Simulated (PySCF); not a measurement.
Gas-phase reaction: 3 H2O2 = 3 H2O + O3

Computed with PySCF and rigid-rotor harmonic-oscillator thermochemistry at 1 bar. Table values come from the NASA 1993 polynomials. After a fit of one offset per element over all species, the range-separated, M06-2X, PBE0/def2-QZVP and CCSD(T)/def2-TZVPP enthalpies, where run, lie to one side of the table for O3 (+19 kJ/mol): a fault of the table's entry, another state or a shared error of the levels is possible; this was not checked at source. † marks an energy on the PBE0/def2-TZVP geometry and frequencies; other levels use their own. MP2 and CCSD(T) freeze the core. All species are closed-shell singlets. B3LYP is the form with VWN-RPA correlation. MP2 isn't extrapolated to the basis-set limit. CCSD(T) isn't extrapolated to the basis-set limit. Strong static correlation: O3. Warning, large T1 diagnostic: O3 (CCSD(T)/def2-SVP†, CCSD(T)/def2-TZVPP†).

```csv
level,"ΔH°(298 K), kJ"
table,-174.8
B3LYP/def2-TZVP†,?
CCSD(T)/def2-SVP†,-145.7
CCSD(T)/def2-TZVPP†,-162.4
HF/def2-TZVP†,-45.9
MP2/def2-SVP†,-201.3
PBE0/def2-SVP†,-109.0
PBE0/def2-TZVP,?
r2SCAN/def2-TZVP†,?
ωB97X-V/def2-TZVP†,?
```

Problem. Some entries are withheld; supply them.

Solution. 
- B3LYP/def2-TZVP†, ΔH°(298 K), kJ: -141.1
- PBE0/def2-TZVP, ΔH°(298 K), kJ: -136.3
- r2SCAN/def2-TZVP†, ΔH°(298 K), kJ: -162.8
- ωB97X-V/def2-TZVP†, ΔH°(298 K), kJ: -119.3
